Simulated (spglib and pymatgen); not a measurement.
An unreduced description of a crystal follows.

```
CELL_PARAMETERS angstrom
      3.96680     3.96680     0.00000
      3.96680     0.00000     9.89218
      3.96680     0.00000     0.00000
ATOMIC_POSITIONS crystal
  As 0.00182 0.65201 0.56239
  As 0.00182 0.29946 0.41494
  As 0.50182 0.65201 0.56239
  As 0.50182 0.00456 0.70984
  Cu 0.00182 0.15201 0.06239
  Cu 0.50182 0.15201 0.06239
  Yb 0.50182 0.40639 0.30801
  Yb 0.00182 0.89763 0.81677
```

**Question.** Find the space group, the conventional cell and the occupied Wyckoff positions.

**Answer.** Tetragonal, point group 4/mmm, Pearson symbol tP8; the primitive cell holds 8 atoms. Sites, in one of the equivalent choices of origin:

Space group P4/nmm, origin choice 1 (No. 129); a = 3.967 Å, b = 3.967 Å, c = 9.892 Å, α = 90.00°, β = 90.00°, γ = 90.00°

```csv
atom,site,symmetry,x,y,z
Yb,2c,4mm,0.5000,0.0000,0.2456
Cu,2b,-4m2,0.5000,0.5000,0.5000
As,2a,-4m2,0.0000,0.0000,0.0000
As,2c,4mm,0.0000,0.5000,0.3525
```

Structure: Materials Project mp-542132, relaxed with DFT. Worked out with spglib and pymatgen to 0.01 Å.
